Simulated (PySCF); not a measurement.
Gas-phase reaction: HBNH = BH2 + N

Energies from PySCF (xtb for GFN2), thermal terms from the rigid-rotor harmonic-oscillator model, ideal gas at 1 bar. † marks an energy on the PBE0/def2-TZVP geometry and frequencies; other levels use their own. Open shells (unrestricted): BH2 (multiplicity 2), N (multiplicity 4); the rest are closed-shell singlets. GFN2 has no spin-polarisation term. HBNH: computed as isolated molecules; such fragments, hydroxides, amides, oligomers or adducts are transient or little studied in the gas.

PBE/def2-SVP gives ΔH°(298 K) = 794 kJ.

Task: What do BLYP/def2-TZVP†, GFN2-xTB, r2SCAN/def2-TZVP† give?

Result: BLYP/def2-TZVP†: 768 kJ; GFN2-xTB: 1124 kJ; r2SCAN/def2-TZVP†: 722 kJ. For scale, ΔH°(298 K) is 794 kJ at this level, 757 kJ at ωB97M-V/def2-TZVP†, and runs from 386 to 1124 kJ over the 20 levels computed († marks an energy on the PBE0/def2-TZVP geometry).
